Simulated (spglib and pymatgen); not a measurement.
```cif
data_Cl2GdLaO2
_chemical_formula_sum 'La1 Gd1 Cl2 O2'
_space_group_name_H-M_alt 'P4mm'
_space_group_IT_number 99
_space_group_name_Hall 'P 4 -2'
_cell_length_a 4.04594
_cell_length_b 4.04594
_cell_length_c 6.91765
_cell_angle_alpha 90.000
_cell_angle_beta 90.000
_cell_angle_gamma 90.000
loop_
_atom_site_label
_atom_site_type_symbol
_atom_site_symmetry_multiplicity
_atom_site_Wyckoff_symbol
_atom_site_fract_x
_atom_site_fract_y
_atom_site_fract_z
_atom_site_occupancy
La1 La 1 a 0.00000 0.00000 0.17470 1
Gd1 Gd 1 b 0.50000 0.50000 0.83264 1
Cl1 Cl 1 a 0.00000 0.00000 0.63213 1
Cl2 Cl 1 b 0.50000 0.50000 0.37103 1
O1 O 2 c 0.00000 0.50000 0.99405 1
```

**Question.** How many optical modes are there at Γ, of which symmetry, and which show in IR and Raman spectra?

**Answer.** Point group 4mm, 6 atoms in the primitive cell, 18 modes. Γ = 5A1 + B1 + 6E. Acoustic: A1 + E. IR active: 4A1 + 5E. Raman active: 4A1 + B1 + 5E. Silent: none. (Labels as in phonopy's character tables, standard setting.)

Coordinates from mp-1222800 of the Materials Project (computed, not measured). Analysis: spglib and pymatgen, 0.01 Å.
